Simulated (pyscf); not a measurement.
Optimised with ωB97X-D3(BJ)/def2-SVP in PySCF.

### Question
HO–Ti(OH)(OH)–OH + NH₃ -> H₂O + H₂N–Ti(OH)(OH)–OH
Surface: singlet. Broken: O–Ti, H–N. Formed: H–O, N–Ti. Give ΔE‡ and ΔE from ωB97M-D3(BJ)/def2-TZVP, relative to the separated reactants.

### Answer
ΔE‡ = 13.5 kcal/mol, ΔE = +14.2 kcal/mol. Zero-point energy shifts the barrier by +0.3 kcal/mol. It is a four-centre exchange, with an imaginary mode of 1066i cm⁻¹. On the reactant side the descent ends in an adduct with a N–Ti contact (not fully relaxed), 15.0 kcal/mol under the separated species and 26.9 kcal/mol under the saddle at ωB97X-D3(BJ)/def2-TZVP. On the product side the descent ends in a bound adduct, 9.6 kcal/mol under the separated species and 7.6 kcal/mol under the saddle at ωB97X-D3(BJ)/def2-TZVP. At ωB97M-D3(BJ) the saddle lies under the separated products, which points to a path from their complex (located at ωB97X-D3(BJ) alone), and parting the products costs more than the saddle. What is counted as formed (N–Ti) is already present as a longer contact in the reactant adduct; forming that adduct is a step of its own. One saddle was located; it need not be the lowest between these sides.
